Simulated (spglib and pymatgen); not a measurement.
InTe5Pb4 structure problem

A powder of InTe$_{5}$Pb$_{4}$ is tetragonal.

Simulated powder pattern, Cu Kα, λ = 1.54184 Å (kinematic, ideal powder, no thermal factors, no anomalous dispersion; the 18 strongest lines at most, above 1 %, up to 2θ = 90°):

| 2θ (°) | I/Imax (%) |
|---|---|
| 5.34 | 4.5 |
| 23.55 | 11 |
| 26.91 | 52 |
| 27.42 | 100 |
| 38.80 | 80 |
| 39.17 | 39 |
| 46.21 | 4.5 |
| 48.17 | 43 |
| 55.47 | 7.1 |
| 56.60 | 13 |
| 62.97 | 20 |
| 63.76 | 19 |
| 64.02 | 19 |
| 70.00 | 14 |
| 70.74 | 28 |
| 83.27 | 9.1 |
| 84.21 | 4.5 |
| 89.72 | 16 |

What lattice and cell parameters give these lines?

Centring I, a = 4.5993 Å, b = 4.5993 Å, c = 33.1287 Å, α = 90.00°, β = 90.00°, γ = 90.00°. Lines: 5.34° (002), 23.55° (105), 26.91° (0 0 10), 27.42° (110), 38.80° (1 1 10), 39.17° (200), 46.21° (215), 48.17° (2 0 10), 55.47° (0 0 20), 56.60° (220), 62.97° (1 1 20), 63.76° (2 2 10), 64.02° (310), 70.00° (2 0 20), 70.74° (3 1 10), 83.27° (2 2 20), 84.21° (400), 89.72° (3 1 20). The structure behind the pattern has space group I4/mmm (No. 139); the lines alone need not fix it.

The structure is the DFT-relaxed one (GGA, GGA+U or r2SCAN) of Materials Project entry mp-1223727. Worked out with spglib and pymatgen to 0.01 Å.
